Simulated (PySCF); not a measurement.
Gas-phase reaction: 4 WF5OH + 2 F2 = 4 WF6 + 2 H2O + O2

Computed with PySCF (xtb for GFN2) and rigid-rotor harmonic-oscillator thermochemistry at 1 bar. † marks an energy on the PBE0/def2-TZVP geometry and frequencies; other levels use their own. MP2 freezes the core. Open shells (unrestricted): O2 (multiplicity 3); the rest are closed-shell singlets. GFN2 has no spin-polarisation term. B3LYP is the form with VWN-RPA correlation. W: scalar-relativistic def2 core potential, no spin-orbit coupling. WF5OH: computed as isolated molecules; such fragments, hydroxides, amides, oligomers or adducts are transient or little studied in the gas. MP2 isn't extrapolated to the basis-set limit; its ΔH°(298 K) is -674.0 kJ in def2-SVP and -689.4 kJ in def2-TZVPP. The harmonic model lacks anharmonicity and excited electronic states, which grow with temperature; levels with a mode under 35 cm⁻¹ are left out. Soft modes under 120 cm⁻¹ make the harmonic entropy rough for WF5OH. Warning, point group unlike the PBE0 one: WF5OH (GFN2-xTB).

| level | ΔE electronic, kJ | ΔH°(298 K), kJ | ΔS°(298 K), J/K | ΔG°(2500 K), kJ |
|---|---|---|---|---|
| B3LYP/def2-TZVP† | -676 | -673 | 2 | -601 |
| BLYP/def2-TZVP† | -667 | -664 | 2 | -592 |
| GFN2-xTB | -402 | -396 | 89 | -542 |
| HF/def2-TZVP† | -804 | -801 | 2 | -729 |
| M06-2X/def2-TZVP† | -656 | -653 | 2 | -581 |
| MP2/def2-TZVPP† | -692 | -689 | 2 | -617 |
| PBE0/def2-SVP† | -648 | -645 | 2 | -573 |
| r2SCAN/def2-TZVP† | -688 | -685 | 2 | -612 |
| ωB97M-V/def2-TZVP† | -661 | -658 | 2 | -585 |
ΔH° is lowest at HF/def2-TZVP† and highest at GFN2-xTB. No reference value is set beside these.
